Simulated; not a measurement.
Troubleshooting the program: a failed run on IrS2 (Pnnm, 6 atoms in the cell). The aim is a self-consistent single point with DFT, PBEsol, plane waves, default PAW files made with PBE.

Input as run:

Input for the program:
```yaml
# IrS2
crystal:
  lattice:
    - [4.67172200, 0.00000000, 0.00000000]
    - [0.00000000, 5.70180000, 0.00000000]
    - [0.00000000, 0.00000000, 3.55944700]
  atoms:
    - { symbol: Ir, position_ang: [0.00000000, 0.00000000, 0.00000000] }
    - { symbol: Ir, position_ang: [2.33586100, 2.85090000, 1.77972350] }
    - { symbol: S, position_ang: [0.93621309, 2.15927166, 0.00000000] }
    - { symbol: S, position_ang: [3.27207409, 0.69162834, 1.77972350] }
    - { symbol: S, position_ang: [1.39964791, 5.01017166, 1.77972350] }
    - { symbol: S, position_ang: [3.73550891, 3.54252834, 0.00000000] }
basis:
  ecutwfc: 50
kpoints:
  mp_grid: { grid: [5, 4, 6] }
hamiltonian:
  xc: pbesol
  pseudopotentials: { kind: paw }
scf:
  occupations: { method: methfessel_paxton, width: 0.272 eV }
output:
  forces: true
  eigenvalues: true
  stress: true
```

Log, with long lists cut:

```
SCF iter   1: F=—  HF=-26475.348422 eV  |F-HF|=—  |Δ(HF+E_count)|=         —  Δρ=8.33e-1  dr2=8.29e2  ethr=1.77e-3  ⟨swp⟩=1.0  Hψ=2749  notcnv=0
all-band conjugate gradients solve this SCF's bands
preconditioner: auto → Kerker (q_TF=auto, 2.514 Å⁻¹)
SCF iter   2: F=—  HF=-26173.727471 eV  |F-HF|=—  |Δ(HF+E_count)|=    3.02e2  S|Δr|=    0.00e0  Δρ=5.84e-1  dr2=4.28e2  ethr=1.77e-3  ⟨swp⟩=3.0  Hψ=2998  notcnv=0  defer=14
   [... lines left out ...]
SCF iter   8: F=—  HF=-25841.191875 eV  |F-HF|=—  |Δ(HF+E_count)|=   6.12e-1  S|Δr|=    0.00e0  Δρ=1.36e-4  dr2=1.49e-5  ethr=7.49e-8  ⟨swp⟩=2.6  Hψ=2387  notcnv=0  defer=26
SCF iter   9: F=—  HF=-25841.191871 eV  |F-HF|=—  |Δ(HF+E_count)|=   4.47e-6  S|Δr|=    0.00e0  Δρ=6.53e-5  dr2=3.35e-6  ethr=2.57e-8  ⟨swp⟩=1.0  Hψ=1243  notcnv=0  defer=26
SCF iter  10: F=-25841.191870 eV  HF=-25841.191870 eV  |F-HF|=3.29e-9  |Δ(HF+E_count)|=   1.25e-6  S|Δr|=    0.00e0  Δρ=3.91e-6  dr2=1.38e-8  ethr=1.72e-10  ⟨swp⟩=8.6  Hψ=6155  notcnv=0
Error: refused after 10 iterations: one_centre_occupation = 2.16e0 (threshold 2.00e0); read on the Ir atom at site 1 (counted from 0), in its partial waves of l = 1. The loop had accepted its state. The figure is how many electrons the atom's PAW partial-wave expansion lays in one spin orbital inside its sphere. Of a state that the partial waves describe, at an atom whose sphere does not reach far into another's, it is at most what a level can hold: about one, and more with the corrected tetrahedra; the threshold leaves room over one. Most likely the run has filled a ghost state, a level that the dataset's projectors bind and the atom lacks (a dataset that is sound under one [...]
```

Task: Find the mistake and give the fix.

Result: The fault is this: a cutoff meant in Ry typed as a bare number, read as eV. A bare number is read in the key's own unit, and eV, Ry (13.6 eV) and Ha (27.2 eV) lie far apart, so the setting ends up far from the one that was meant. To fix it, convert the value to the unit that the key expects. The run ended without a result after 10 iterations.

The sound input it was made from differs as follows (other fixes are possible):
```diff
-basis:
-  ecutwfc: 50
```

With that input, the run converged in 7 iterations: free energy E − TS (on the zero of these files) -27139.7046 eV; Fermi level (on the code's own zero) 14.69 eV; pressure 1.87 GPa; largest force (vector length) 1.190 eV/Å (DFT, PBEsol, plane waves, default PAW files made with PBE).

On the sound input: the starting cell was generated: these elements placed on a structure prototype, without a prior relaxation; it need not be a known phase or ordering of this composition. Spin polarisation is off. Forces in this geometry exceed 1 eV/Å. The program's pressure includes its estimate of the finite-basis (Pulay) stress.
